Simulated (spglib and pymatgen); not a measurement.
```
Y4C5
1.0
    6.59127     0.00000     0.00000
    0.00000    11.96342     0.00000
    0.00000     0.00000     3.66828
Y C
8 10
Cartesian
  1.68934   6.49243   0.00000
  4.90193   5.47099   0.00000
  4.98498  11.45270   0.00000
  1.60629   0.51072   0.00000
  0.70922   9.62421   1.83414
  5.88205   2.33921   1.83414
  4.00486   8.32092   1.83414
  2.58641   3.64250   1.83414
  3.29563   5.98171   1.83414
  0.00000   0.00000   1.83414
  2.38531   8.79802   0.00000
  4.20596   3.16540   0.00000
  5.68095   9.14711   0.00000
  0.91032   2.81631   0.00000
  2.64389  10.09916   0.00000
  3.94738   1.86426   0.00000
  5.93953   7.84597   0.00000
  0.65174   4.11745   0.00000
```

### Question
Determine the space group and list the independent atoms.

### Answer
Orthorhombic, point group mmm, Pearson symbol oP18; the primitive cell holds 18 atoms. Sites, in one of the equivalent choices of origin:

Space group Pbam (No. 55); a = 6.591 Å, b = 11.963 Å, c = 3.668 Å, α = 90.00°, β = 90.00°, γ = 90.00°

```
atom  site  symmetry       x       y       z
----  ----  --------  ------  ------  ------
Y       4g       ..m  0.2437  0.0427  0.0000
Y       4h       ..m  0.3924  0.3045  0.5000
C       2b     ..2/m  0.5000  0.5000  0.5000
C       4g       ..m  0.1381  0.2354  0.0000
C       4g       ..m  0.0989  0.3442  0.0000
```

Coordinates from mp-9459 of the Materials Project (computed, not measured). Analysis: spglib and pymatgen, 0.01 Å.
